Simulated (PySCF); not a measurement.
Zn(F)(NH2) (FH2NZn), SMILES [F][Zn][NH2]. Atoms are numbered in the order given.

```xyz
5

Zn    -0.0281    -0.0150     0.0000
F     -1.7871     0.0172     0.0000
N      1.7870     0.1315     0.0000
H      2.2089    -0.3125    -0.8194
H      2.2089    -0.3125     0.8194
```

The structure is a stationary point at PBE-D3(BJ)/def2-TZVP. One conformer was computed; it need not be the lowest.

Method: PBE0/def2-TZVPD in PySCF.

Mulliken values depend strongly on the basis, most of all with diffuse functions as here. ESP charges are fitted to the potential on shells at 1.4 to 2.0 van der Waals radii. Atomic charges (e):

```json
[
 {"atom": "Zn1", "Mulliken": "0.61", "ESP fit": "0.87", "IAO": "1.41", "meta-Löwdin": "[?]"},
 {"atom": "F2", "Mulliken": "-0.58", "ESP fit": "-0.52", "IAO": "-0.80", "meta-Löwdin": "[?]"},
 {"atom": "N3", "Mulliken": "-0.47", "ESP fit": "-0.86", "IAO": "-1.13", "meta-Löwdin": "[?]"},
 {"atom": "H4", "Mulliken": "0.22", "ESP fit": "0.25", "IAO": "0.26", "meta-Löwdin": "[?]"},
 {"atom": "H5", "Mulliken": "0.22", "ESP fit": "0.25", "IAO": "0.26", "meta-Löwdin": "[?]"}
]
```

### Question
Fill in the missing entries. (An estimate is asked for; the answer gives what the named calculation found.)

### Answer

- Zn1, meta-Löwdin: 1.32
- F2, meta-Löwdin: -0.78
- N3, meta-Löwdin: -0.96
- H4, meta-Löwdin: 0.21
- H5, meta-Löwdin: 0.21
